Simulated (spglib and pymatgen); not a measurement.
Simulated powder pattern, Fe Kα, λ = 1.93735 Å (kinematic, ideal powder, no thermal factors, no anomalous dispersion; the 14 strongest lines at most, above 1 %, up to 2θ = 90°):

```csv
2θ (°),I/Imax (%)
26.96,5.0
38.46,100
38.53,100
47.53,4.1
47.66,12
55.57,61
62.77,1.2
62.88,1.2
69.51,19
69.66,38
69.71,19
82.39,19
82.59,20
```

To which candidate does the pattern belong?
A) Ba3SrNb2O9, P-3m1 (No. 164), a = b = 6.0494 Å, c = 7.6993 Å, α = β = 90.00°, γ = 120.00°
B) Ba2ZnReO6, Fm-3m (No. 225), a = b = c = 8.2122 Å, α = β = γ = 90.00°
C) Ba3Nb2CdO9, P-3m1 (No. 164), a = b = 5.9763 Å, c = 7.3793 Å, α = β = 90.00°, γ = 120.00°
D) Ba3Nb2ZnO9, P-3m1 (No. 164), a = b = 5.8714 Å, c = 7.2118 Å, α = β = 90.00°, γ = 120.00°

D, Ba3Nb2ZnO9, P-3m1 (No. 164), a = b = 5.8714 Å, c = 7.2118 Å, α = β = 90.00°, γ = 120.00°

Other candidates: Ba3SrNb2O9, DFT-relaxed, Materials Project mp-1103862; Ba2ZnReO6, DFT-relaxed, Materials Project mp-549970; Ba3Nb2CdO9, DFT-relaxed, Materials Project mp-1214502.

The structure is the DFT-relaxed one (GGA, GGA+U or r2SCAN) of Materials Project entry mp-7249. Analysis: spglib and pymatgen, 0.01 Å.
